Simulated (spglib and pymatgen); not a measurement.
**Rb$_{2}$NaGdCl$_{6}$ in Fm-3m**

Space group Fm-3m (No. 225); a = 10.8524 Å, b = 10.8524 Å, c = 10.8524 Å, α = 90.00°, β = 90.00°, γ = 90.00°

```tsv
atom	site	symmetry	x	y	z
Rb	8c	-43m	0.2500	0.2500	0.2500
Na	4b	m-3m	0.5000	0.5000	0.5000
Gd	4a	m-3m	0.0000	0.0000	0.0000
Cl	24e	4m.m	0.0000	0.0000	0.2454
```

### Question
How many optical modes are there at Γ, of which symmetry, and which show in IR and Raman spectra?

### Answer
Point group m-3m, 10 atoms in the primitive cell, 30 modes. Γ = A1g + Eg + T1g + 2T2g + 5T1u + T2u. Acoustic: T1u. IR active: 4T1u. Raman active: A1g + Eg + 2T2g. Silent: T1g + T2u. (Labels as in phonopy's character tables, standard setting.)

Structure: Materials Project mp-1114019, relaxed with DFT. Analysis: spglib and pymatgen, 0.01 Å.
